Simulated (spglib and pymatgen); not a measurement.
# Nd2Mn5Co12 in P6₃/mmc

```cif
data_Co24Mn10Nd4
_chemical_formula_sum 'Nd4 Mn10 Co24'
_space_group_name_H-M_alt 'P63/mmc'
_space_group_IT_number 194
_space_group_name_Hall '-P 6c 2c'
_cell_length_a 8.38702
_cell_length_b 8.38702
_cell_length_c 8.23468
_cell_angle_alpha 90.000
_cell_angle_beta 90.000
_cell_angle_gamma 120.000
loop_
_atom_site_label
_atom_site_type_symbol
_atom_site_symmetry_multiplicity
_atom_site_Wyckoff_symbol
_atom_site_fract_x
_atom_site_fract_y
_atom_site_fract_z
_atom_site_occupancy
Nd1 Nd 2 b 0.00000 0.00000 0.25000 1
Nd2 Nd 2 d 0.66667 0.33333 0.25000 1
Mn1 Mn 4 f 0.33333 0.66667 0.11548 1
Mn2 Mn 6 g 0.50000 0.50000 0.50000 1
Co1 Co 12 j 0.04667 0.37681 0.25000 1
Co2 Co 12 k 0.33244 0.16622 0.01172 1
```

Do the factor-group analysis of the Γ-point phonons.

Point group 6/mmm, 38 atoms in the primitive cell, 114 modes. Γ = 5A1g + 3A2g + 6B1g + 2B2g + 6E1g + 10E2g + 3A1u + 8A2u + 4B1u + 7B2u + 13E1u + 9E2u. Acoustic: A2u + E1u. IR active: 7A2u + 12E1u. Raman active: 5A1g + 6E1g + 10E2g. Silent: 3A2g + 6B1g + 2B2g + 3A1u + 4B1u + 7B2u + 9E2u. (Labels as in phonopy's character tables, standard setting.)

The structure is the DFT-relaxed one (GGA, GGA+U or r2SCAN) of Materials Project entry mp-1201029. Worked out with spglib and pymatgen to 0.01 Å.
